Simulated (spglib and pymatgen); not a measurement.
# SnS2: a form to analyse

An unreduced description of a crystal follows.

```
CELL_PARAMETERS angstrom
      1.71271     7.13092     0.79098
     -5.72430    -2.84815     3.67824
      2.10790     6.22518     8.10074
ATOMIC_POSITIONS crystal
  S  0.96694 0.44420 0.92246
  S  0.45498 0.43224 0.42844
  S  0.96694 0.94420 0.91648
  S  0.45498 0.93224 0.92246
  S  0.94302 0.43224 0.42844
  S  0.45498 0.44420 0.92246
  S  0.45498 0.94420 0.42844
  S  0.94302 0.93224 0.43442
  Sn 0.95498 0.43822 0.17545
  Sn 0.45498 0.43822 0.67545
  Sn 0.45498 0.93822 0.67545
  Sn 0.95498 0.93822 0.67545
```

### Question
Find the space group, the conventional cell and the occupied Wyckoff positions.

### Answer
Cubic, point group m-3m, Pearson symbol cF48; the primitive cell holds 12 atoms. Sites, in one of the equivalent choices of origin:

Space group Fd-3m, origin choice 1 (No. 227); a = b = c = 10.432 Å, α = β = γ = 90.00°

| atom | site | symmetry | x | y | z |
|---|---|---|---|---|---|
| Sn | 16c | .-3m | 0.1250 | 0.1250 | 0.1250 |
| S | 32e | .3m | 0.3720 | 0.3720 | 0.3720 |

The structure is the DFT-relaxed one (GGA, GGA+U or r2SCAN) of Materials Project entry mp-1095397. Worked out with spglib and pymatgen to 0.01 Å.
